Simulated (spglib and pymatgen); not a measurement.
# Cs2RbTlCl6 in Fm-3m

Space group Fm-3m (No. 225); a = b = c = 11.4937 Å, α = β = γ = 90.00°

```json
[
 {"atom": "Cs", "site": "8c", "symmetry": "-43m", "x": "0.2500", "y": "0.2500", "z": "0.2500"},
 {"atom": "Rb", "site": "4b", "symmetry": "m-3m", "x": "0.5000", "y": "0.5000", "z": "0.5000"},
 {"atom": "Tl", "site": "4a", "symmetry": "m-3m", "x": "0.0000", "y": "0.0000", "z": "0.0000"},
 {"atom": "Cl", "site": "24e", "symmetry": "4m.m", "x": "0.0000", "y": "0.0000", "z": "0.2282"}
]
```

Question: Decompose the zone-centre vibrations into irreducible representations and say which are IR or Raman active.

Answer: Point group m-3m, 10 atoms in the primitive cell, 30 modes. Γ = A1g + Eg + T1g + 2T2g + 5T1u + T2u. Acoustic: T1u. IR active: 4T1u. Raman active: A1g + Eg + 2T2g. Silent: T1g + T2u. (Labels as in phonopy's character tables, standard setting.)

Structure: Materials Project mp-1112004, relaxed with DFT. Analysis: spglib and pymatgen, 0.01 Å.
